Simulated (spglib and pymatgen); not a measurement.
**Na: one structure**

Space group I-43d (No. 220); a = 8.466 Å, b = 8.466 Å, c = 8.466 Å, α = 90.00°, β = 90.00°, γ = 90.00°

```csv
atom,site,symmetry,x,y,z
Na,16c,.3.,0.0243,0.0243,0.0243
```

**Question.** Which reflections appear in the electron diffraction pattern down [112]?

**Answer.** one of each Friedel pair, out to 0.67 1/Å (kinematic intensities, thin crystal, no double diffraction; above 0.5 % of the strongest):

```tsv
hkl	g (1/Å)	d (Å)	I (%)
2 -2 0	0.334	2.993	100
3 1 -2	0.442	2.263	1.6
1 3 -2	0.442	2.263	1.6
5 -1 -2	0.647	1.546	5.5
1 -5 2	0.647	1.546	5.5
4 -4 0	0.668	1.497	15
```

Structure: Materials Project mp-567772, relaxed with DFT. By spglib and pymatgen, symprec 0.01 Å.
